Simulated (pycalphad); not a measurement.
All values are pycalphad results on the COST 507 light-alloy database (1999) (1 atm), not direct measurements. These are 1990s assessments: newer ones move some temperatures and phases.

Molar enthalpy of Zn-14.09Sn (at.%) in equilibrium (SER reference):

```tsv
T (°C)	H (kJ/mol)	phases
577	25.03	liquid
552	24.28	liquid
527	23.53	liquid
502	22.79	liquid
477	22.04	liquid
452	21.29	liquid
427	20.54	liquid
402	19.80	liquid
377	18.46	liquid + hcp (Zn)
352	12.62	hcp (Zn) + liquid
327	10.99	hcp (Zn) + liquid
302	9.80	hcp (Zn) + liquid
277	8.76	hcp (Zn) + liquid
252	7.81	hcp (Zn) + liquid
227	6.93	hcp (Zn) + liquid
202	6.09	hcp (Zn) + liquid
177	4.02	hcp (Zn) + bct (Sn)
152	3.34	hcp (Zn) + bct (Sn)
127	2.67	hcp (Zn) + bct (Sn)
102	2.00	hcp (Zn) + bct (Sn)
77	1.34	hcp (Zn) + bct (Sn)
52	0.69	hcp (Zn) + bct (Sn)
27	0.05	hcp (Zn) + bct (Sn)
```

Cooling from 402 °C to 177 °C, across the freezing range, releases 15.8 kJ/mol, or 216 J/g. The slope is 30 J/(mol K) in the liquid and 27 J/(mol K) just below the solidus, where it includes any heat of precipitation. Liquidus 378 °C, solidus 199 °C. Changes were sought between steps of 25 K, so a narrower field can be missed.
